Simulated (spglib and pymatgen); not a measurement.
This cell was written in a non-standard basis with a shifted origin.

```xyz
8
Lattice="0.0000 -9.5584 3.3923 3.3672 -4.7792 0.0000 0.0000 0.0000 3.3923" Properties=species:S:1:pos:R:3 pbc="T T T"
Ca     1.2946    -4.7837     3.7495
Ca     2.9782    -7.1733     2.0534
Ca     2.9782   -11.9525     5.4457
Cd     1.2946    -9.5629     3.7495
O      1.2946    -7.1485     3.7495
O      1.2946    -2.4190     0.3572
O      2.9599    -4.7837     2.0534
O      2.9964    -9.5629     2.0534
```

### Question
Reduce this cell to its standard setting and name the space group.

### Answer
Orthorhombic, point group mmm, Pearson symbol oS16; the primitive cell holds 8 atoms. Sites, in one of the equivalent choices of origin:

Space group Cmmm (No. 65); a = 6.7344 Å, b = 9.5584 Å, c = 3.3923 Å, α = 90.00°, β = 90.00°, γ = 90.00°

```tsv
atom	site	symmetry	x	y	z
Ca	2b	mmm	0.0000	0.5000	0.0000
Ca	4f	..2/m	0.2500	0.2500	0.5000
Cd	2a	mmm	0.0000	0.0000	0.0000
O	4i	m2m	0.0000	0.2526	0.0000
O	4h	2mm	0.2473	0.5000	0.5000
```

Structure: Materials Project mp-755287, relaxed with DFT. (spglib and pymatgen; tolerance 0.01 Å.)
